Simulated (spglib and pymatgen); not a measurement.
```
Ba4IrO6
1.0
    5.15296     2.97506     4.24245
   -5.15296     2.97506     4.24245
    0.00000    -5.95013     4.24245
Ba Ir O
8 2 12
Direct
  0.11684   0.38316   0.75000
  0.88315   0.61684   0.25000
  0.75000   0.11684   0.38315
  0.25000   0.88315   0.61685
  0.38315   0.75000   0.11684
  0.61684   0.25000   0.88315
  0.75000   0.75000   0.75000
  0.25000   0.25000   0.25000
  0.00000   0.00000   0.00000
  0.50000   0.50000   0.50000
  0.06138   0.73035   0.92803
  0.93862   0.26965   0.07197
  0.92803   0.06138   0.73035
  0.07197   0.93862   0.26965
  0.73035   0.92803   0.06138
  0.26965   0.07197   0.93862
  0.57197   0.76965   0.43862
  0.42803   0.23035   0.56138
  0.76965   0.43862   0.57197
  0.23035   0.56138   0.42803
  0.43862   0.57197   0.76965
  0.56138   0.42803   0.23035
```

### Question
Compute the reciprocal basis b1, b2, b3 (a_i·b_j = 2π δ_ij).

### Answer
rows in 1/Å:
```
 0.6097   0.3520   0.4937
-0.6097   0.3520   0.4937
 0.0000  -0.7040   0.4937
```

Zone volume 0.6357 Å⁻³.

### Question
Reduce the Γ-centred 3×3×3 Monkhorst–Pack mesh by symmetry and time reversal: how many points are left?

### Answer
6 of 27.

### Question
Which high-symmetry points and path would a band plot use?

### Answer
One answer among several that fit: the path of Hinuma et al. (seekpath, lattice type hR1): Γ–T, T–H_2, H_0–L, L–Γ, Γ–S_0, S_2–F, F–Γ.

```
point      k1       k2      k3
-----  ------  -------  ------
Γ      0.0000   0.0000  0.0000
T      0.5000   0.5000  0.5000
H_2    0.5055   0.4945  0.5000
H_0    0.5000  -0.4945  0.4945
L      0.5000   0.0000  0.0000
S_0    0.4973  -0.4973  0.0000
S_2    0.5027   0.0000  0.4973
F      0.5000   0.0000  0.5000
```

The structure is the DFT-relaxed one (GGA, GGA+U or r2SCAN) of Materials Project entry mp-754684. By spglib and pymatgen, symprec 0.01 Å.
